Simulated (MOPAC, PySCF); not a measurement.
[Zr(OH)4], neutral singlet in the gas phase. 

Cartesian coordinates (Å):
```xyz
9

Zr     0.0707    -0.1192     0.0192
O     -0.8835    -0.5447    -1.6149
H     -1.3840    -0.7341    -2.4183
O     -0.4055    -1.3938     1.4017
H     -0.6674    -2.0123     2.0951
O      1.9806    -0.2057    -0.3084
H      2.9271    -0.2872    -0.4794
O     -0.4097     1.6690     0.5972
H     -0.6080     2.5650     0.8968
```
Charge 0, multiplicity 1.

All levels are single points at this geometry (BP86-D3(BJ)/def2-SVP); Pople sets use spherical d functions. Orbital energies aren't observables, and empty levels follow the basis.

TPSSh-D3(BJ)/def2-TZVP in PySCF gives dipole (D) = 0.04.

Question: Estimate the dipole (D) from each of these levels: B3LYP-D3(BJ)/def2-TZVP in PySCF; B3LYP/6-311+G** (LANL2DZ on Zr) in PySCF; BP86/6-31G* (LANL2DZ on Zr) in PySCF; HF/6-31G* (LANL2DZ on Zr) in PySCF; PM6 in MOPAC.

Answer: 
```
level                                     dipole (D)
----------------------------------------  ----------
B3LYP-D3(BJ)/def2-TZVP in PySCF                 0.04
B3LYP/6-311+G** (LANL2DZ on Zr) in PySCF        0.05
BP86/6-31G* (LANL2DZ on Zr) in PySCF            0.05
HF/6-31G* (LANL2DZ on Zr) in PySCF              0.05
PM6 in MOPAC                                    0.04
```
